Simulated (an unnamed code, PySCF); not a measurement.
Gas-phase reaction in SMILES: CCC(=O)O -> C[CH]C(=O)O + H atom (the C-H bond at the site shown breaks; other sites are not compared here)
Each molecule is optimised on its own at B3LYP-D3(BJ)/def2-TZVP (unnamed code), one conformer each, not searched for the lowest.
Geometry of the first species:
SMILES: OC(=O)CC
```xyz
11

C     -1.9343     0.0872     0.3554
C     -0.7544     0.3524    -0.5673
C      0.5650    -0.0805     0.0182
O      0.7311    -0.5879     1.0962
O      1.5915     0.1712    -0.8309
H     -1.8180     0.6163     1.3009
H     -2.0216    -0.9749     0.5833
H     -2.8622     0.4170    -0.1129
H     -0.8697    -0.1616    -1.5256
H     -0.6681     1.4140    -0.8150
H      2.4015    -0.1308    -0.3911
```
Charge 0, spin multiplicity 1.

Quantity: bond dissociation energy (electronic energy difference), in eV. Valence correlation only, unless marked. Open shells are spin-unrestricted. Spin-orbit coupling is left out. No relativistic terms. CBS(X,Y): correlation extrapolated as X^-3; Hartree-Fock from the larger set. The bracket is a focal-point correction in the basis named.

```json
[
 {"level": "HF-D4/def2-TZVPD", "program": "PySCF + dftd4", "bond dissociation energy (eV)": "3.36"},
 {"level": "SVWN5/def2-TZVPD", "program": "unnamed code", "bond dissociation energy (eV)": "4.55"},
 {"level": "BLYP/def2-TZVPD", "program": "unnamed code", "bond dissociation energy (eV)": "4.06"},
 {"level": "revPBE-D3(BJ)/def2-TZVPD", "program": "unnamed code + dftd3", "bond dissociation energy (eV)": "4.05"},
 {"level": "revPBE/def2-TZVPD", "program": "unnamed code", "bond dissociation energy (eV)": "4.00"},
 {"level": "r2SCAN/def2-TZVPD", "program": "unnamed code", "bond dissociation energy (eV)": "4.06"},
 {"level": "B97M-V/def2-TZVPD", "program": "unnamed code", "bond dissociation energy (eV)": "4.17"},
 {"level": "PBE0/def2-QZVPP", "program": "unnamed code", "bond dissociation energy (eV)": "4.13"},
 {"level": "r2SCANh-D4/def2-TZVPD", "program": "unnamed code + dftd4", "bond dissociation energy (eV)": "4.08"},
 {"level": "r2SCAN0-D4/def2-TZVPD", "program": "unnamed code + dftd4", "bond dissociation energy (eV)": "4.10"},
 {"level": "HSE06-D4/def2-TZVPD", "program": "unnamed code + dftd4", "bond dissociation energy (eV)": "4.14"},
 {"level": "LC-wPBE-D3(BJ)/def2-TZVPD", "program": "unnamed code + dftd3", "bond dissociation energy (eV)": "4.19"},
 {"level": "PBE-QIDH/def2-TZVPD", "program": "unnamed code", "bond dissociation energy (eV)": "4.23"},
 {"level": "MP2/STO-3G", "program": "unnamed code", "bond dissociation energy (eV)": "5.40"},
 {"level": "RI-MP2/CBS(cc-pVTZ,cc-pVQZ)+[CCSD(T)-MP2]/cc-pVTZ", "program": "unnamed code", "bond dissociation energy (eV)": "4.41"}
]
```
